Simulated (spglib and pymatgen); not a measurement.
Space group R32, hexagonal axes (No. 155); a = 5.879 Å, b = 5.879 Å, c = 47.364 Å, α = 90.00°, β = 90.00°, γ = 120.00°

| atom | site | symmetry | x | y | z |
|---|---|---|---|---|---|
| K | 6c | 3. | 0.0000 | 0.0000 | 0.0837 |
| K | 6c | 3. | 0.0000 | 0.0000 | 0.4172 |
| Ta | 3a | 32 | 0.0000 | 0.0000 | 0.0000 |
| Ta | 6c | 3. | 0.0000 | 0.0000 | 0.3334 |
| Ta | 9e | .2 | 0.6690 | 0.6690 | 0.5000 |
| S | 18f | 1 | 0.3353 | 0.3320 | 0.1343 |
| S | 18f | 1 | 0.3350 | 0.3331 | 0.0324 |

### Question
Describe the stacking of atomic layers parallel to (012) and the surface mesh of an ideal cut.

### Answer
Surface mesh 5.879 Å × 16.149 Å, angle 90.0°, area 94.93 Å². The stacking repeats (up to a lateral shift) every 4.977 Å. Layers (atoms within 0.1 Å grouped), per mesh:

| layer | height (Å) | atoms | gap to next (Å) |
|---|---|---|---|
| 1 | 0.00 | S2 | 0.33 |
| 2 | 0.33 | Ta2 | 0.30 |
| 3 | 0.64 | S2 | 0.52 |
| 4 | 1.16 | K2 | 0.50 |
| 5 | 1.66 | S2 | 0.33 |
| 6 | 1.99 | Ta2 | 0.33 |
| 7 | 2.32 | S2 | 0.50 |
| 8 | 2.82 | K2 | 0.52 |
| 9 | 3.34 | S2 | 0.30 |
| 10 | 3.64 | Ta2 | 0.33 |
| 11 | 3.97 | S2 | 1.01 |

Structure: Materials Project mp-1223710, relaxed with DFT. Analysis: spglib and pymatgen, 0.01 Å.
